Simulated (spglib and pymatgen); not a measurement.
Simulated powder pattern, Fe Kα, λ = 1.93735 Å (kinematic, ideal powder, no thermal factors, no anomalous dispersion; the 14 strongest lines at most, above 1 %, up to 2θ = 90°):

```json
[
 {"2θ (°)": "29.30", "I/Imax (%)": "11"},
 {"2θ (°)": "29.39", "I/Imax (%)": "4.4"},
 {"2θ (°)": "32.87", "I/Imax (%)": "4.5"},
 {"2θ (°)": "41.54", "I/Imax (%)": "25"},
 {"2θ (°)": "41.98", "I/Imax (%)": "100"},
 {"2θ (°)": "42.28", "I/Imax (%)": "23"},
 {"2θ (°)": "51.70", "I/Imax (%)": "4.6"},
 {"2θ (°)": "60.77", "I/Imax (%)": "42"},
 {"2θ (°)": "60.98", "I/Imax (%)": "23"},
 {"2θ (°)": "70.32", "I/Imax (%)": "5.2"},
 {"2θ (°)": "76.10", "I/Imax (%)": "15"},
 {"2θ (°)": "76.49", "I/Imax (%)": "11"},
 {"2θ (°)": "77.00", "I/Imax (%)": "11"},
 {"2θ (°)": "77.11", "I/Imax (%)": "25"}
]
```

Q: To which candidate does the pattern belong?
(A) Ti(SeO3)2, P2₁/c (No. 14), a = 4.7643 Å, b = 8.3411 Å, c = 6.7997 Å, α = γ = 90.00°, β = 110.73°
(B) CaTiO3, Pnma (No. 62), a = 5.4628 Å, b = 7.6364 Å, c = 5.3720 Å, α = β = γ = 90.00°
(C) BaTiO3, C222₁ (No. 20), a = 5.7768 Å, b = 9.9505 Å, c = 14.0190 Å, α = β = γ = 90.00°
(D) Ca(TiS2)8, P-3m1 (No. 164), a = b = 6.8486 Å, c = 12.7872 Å, α = β = 90.00°, γ = 120.00°

A: B, CaTiO3, Pnma (No. 62), a = 5.4628 Å, b = 7.6364 Å, c = 5.3720 Å, α = β = γ = 90.00°

Other candidates: BaTiO3, DFT-relaxed, Materials Project mp-558125; Ca(TiS2)8, DFT-relaxed, Materials Project mp-1048589; Ti(SeO3)2, DFT-relaxed, Materials Project mp-29260.

Coordinates from mp-4019 of the Materials Project (computed, not measured). Worked out with spglib and pymatgen to 0.01 Å.
